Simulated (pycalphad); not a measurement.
CALPHAD calculation (pycalphad, COST 507 light-alloy database (1999)), 1 atm. The data set is of 1999 and partly superseded. Phase fractions are per mole of atoms.

### Question
Give the equilibrium state of Fe-70.7Al (at.%) at 527 °C.

### Answer
AL5FE2, fraction 0.847, with 71.4 Al at.%; AL2FE, fraction 0.153, with 66.7 Al at.%.

Database names, with the compositions (at.%) that they take in these runs: AL5FE2: Al 71 Fe 29; AL2FE: Al 67 Fe 33.
